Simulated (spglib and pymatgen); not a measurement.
A powder of Sr(GeAu)2 is tetragonal.

Simulated powder pattern, Fe Kα, λ = 1.93735 Å (kinematic, ideal powder, no thermal factors, no anomalous dispersion; the 18 strongest lines at most, above 1 %, up to 2θ = 90°):

```json
[
 {"2θ (°)": "21.57", "I/Imax (%)": "45"},
 {"2θ (°)": "35.04", "I/Imax (%)": "7.7"},
 {"2θ (°)": "41.26", "I/Imax (%)": "15"},
 {"2θ (°)": "41.52", "I/Imax (%)": "100"},
 {"2θ (°)": "43.96", "I/Imax (%)": "9.9"},
 {"2θ (°)": "50.39", "I/Imax (%)": "49"},
 {"2θ (°)": "55.42", "I/Imax (%)": "17"},
 {"2θ (°)": "57.41", "I/Imax (%)": "35"},
 {"2θ (°)": "61.86", "I/Imax (%)": "5.7"},
 {"2θ (°)": "67.09", "I/Imax (%)": "7.4"},
 {"2θ (°)": "68.31", "I/Imax (%)": "2.8"},
 {"2θ (°)": "69.06", "I/Imax (%)": "11"},
 {"2θ (°)": "74.03", "I/Imax (%)": "17"},
 {"2θ (°)": "78.17", "I/Imax (%)": "6.8"},
 {"2θ (°)": "79.14", "I/Imax (%)": "15"},
 {"2θ (°)": "83.73", "I/Imax (%)": "5.1"},
 {"2θ (°)": "88.64", "I/Imax (%)": "27"},
 {"2θ (°)": "89.59", "I/Imax (%)": "6.2"}
]
```

What lattice and cell parameters give these lines?

Centring I, a = b = 4.5509 Å, c = 10.3522 Å, α = β = γ = 90.00°. Lines: 21.57° (002), 35.04° (110), 41.26° (103), 41.52° (112), 43.96° (004), 50.39° (200), 55.42° (202), 57.41° (114), 61.86° (105), 67.09° (213), 68.31° (006), 69.06° (204), 74.03° (220), 78.17° (222), 79.14° (116), 83.73° (215), 88.64° (312), 89.59° (206). The structure behind the pattern has space group I4/mmm (No. 139); the lines alone need not fix it.

The structure is the DFT-relaxed one (GGA, GGA+U or r2SCAN) of Materials Project entry mp-13918. (spglib and pymatgen; tolerance 0.01 Å.)
